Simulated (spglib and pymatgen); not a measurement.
Space group Fm-3m (No. 225); a = b = c = 10.5073 Å, α = β = γ = 90.00°

```json
[
 {"atom": "Sr", "site": "24e", "symmetry": "4m.m", "x": "0.0000", "y": "0.0000", "z": "0.2415"},
 {"atom": "Sn", "site": "8c", "symmetry": "-43m", "x": "0.2500", "y": "0.2500", "z": "0.2500"},
 {"atom": "N", "site": "4a", "symmetry": "m-3m", "x": "0.0000", "y": "0.0000", "z": "0.0000"},
 {"atom": "F", "site": "4b", "symmetry": "m-3m", "x": "0.5000", "y": "0.5000", "z": "0.5000"}
]
```

### Question
What layers does a cut along (111) meet, and what is the surface unit cell?

### Answer
Surface mesh 7.430 Å × 7.430 Å, angle 120.0°, area 47.81 Å². The stacking repeats (up to a lateral shift) every 6.066 Å. Layers (atoms within 0.1 Å grouped), per mesh:

```csv
layer,height (Å),atoms,gap to next (Å)
1,0.00,F,1.56
2,1.56,Sn Sr3,1.48
3,3.03,N,1.48
4,4.51,Sr3 Sn,1.56
```

The structure is the DFT-relaxed one (GGA, GGA+U or r2SCAN) of Materials Project entry mp-989592. By spglib and pymatgen, symprec 0.01 Å.
